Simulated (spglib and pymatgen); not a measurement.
The cell below is in an arbitrary setting: basis, origin, orientation and order of atoms are not standard.

```cif
data_Bi6Sm10
_chemical_formula_sum 'Bi6 Sm10'
_space_group_name_H-M_alt 'P 1'
_space_group_IT_number 1
_cell_length_a 9.36589
_cell_length_b 11.40769
_cell_length_c 16.22219
_cell_angle_alpha 90.000
_cell_angle_beta 150.000
_cell_angle_gamma 65.763
loop_
_space_group_symop_operation_xyz
  'x, y, z'
loop_
_atom_site_label
_atom_site_type_symbol
_atom_site_fract_x
_atom_site_fract_y
_atom_site_fract_z
_atom_site_occupancy
Bi1 Bi 0.56180 0.74703 0.38126 1
Bi2 Bi 0.33568 0.24703 0.26820 1
Bi3 Bi 0.33568 0.24703 0.65514 1
Bi4 Bi 0.56180 0.74703 0.76820 1
Bi5 Bi 0.17486 0.24703 0.88126 1
Bi6 Bi 0.72262 0.74703 0.15514 1
Sm1 Sm 0.44356 0.24703 0.51561 1
Sm2 Sm 0.70133 0.24703 0.26820 1
Sm3 Sm 0.70133 0.24703 0.02079 1
Sm4 Sm 0.45392 0.74703 0.52079 1
Sm5 Sm 0.44874 0.49703 0.35153 1
Sm6 Sm 0.44874 0.99703 0.18486 1
Sm7 Sm 0.19615 0.74703 0.76820 1
Sm8 Sm 0.19615 0.74703 0.01561 1
Sm9 Sm 0.44874 0.49703 0.68486 1
Sm10 Sm 0.44874 0.99703 0.85153 1
```

Find the space group, the conventional cell and the occupied Wyckoff positions.

Hexagonal, point group 6/mmm, Pearson symbol hP16; the primitive cell holds 16 atoms. Sites, in one of the equivalent choices of origin:

Space group P6₃/mcm (No. 193); a = b = 9.366 Å, c = 6.513 Å, α = β = 90.00°, γ = 120.00°

```csv
atom,site,symmetry,x,y,z
Sm,4d,3.2,0.3333,0.6667,0.0000
Sm,6g,m2m,0.2474,0.2474,0.2500
Bi,6g,m2m,0.6131,0.6131,0.2500
```

The structure is the DFT-relaxed one (GGA, GGA+U or r2SCAN) of Materials Project entry mp-1188575. By spglib and pymatgen, symprec 0.01 Å.
